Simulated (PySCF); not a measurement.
C₄H₆ClF, SMILES C=C(Cl)[C@H](C)F.

The structure is a stationary point at ωB97X-D3(BJ)/def2-SVP. The structure was generated by enumeration; whether it is a known compound was not checked. The values are those of a single conformer.

Vertical ionisation energy (IE) and electron affinity (EA) in eV. Rows of orbital energies are one-electron estimates. Where ΔSCF, EOM or ADC give a negative EA the extra electron is unbound and the value depends on the basis.

```json
[
 {"level": "−ε(HOMO), −ε(LUMO), PBE0/def2-TZVP (PySCF)", "IE": "7.53", "EA": "0.27"},
 {"level": "−ε(HOMO), −ε(LUMO), PBE/def2-TZVP (PySCF)", "IE": "?", "EA": "?"}
]
```

### Question
Fill in the missing entries. (The exact figures need the calculation; the answer reports its results.)

### Answer

- −ε(HOMO), −ε(LUMO), PBE/def2-TZVP (PySCF), IE: 6.36
- −ε(HOMO), −ε(LUMO), PBE/def2-TZVP (PySCF), EA: 1.26
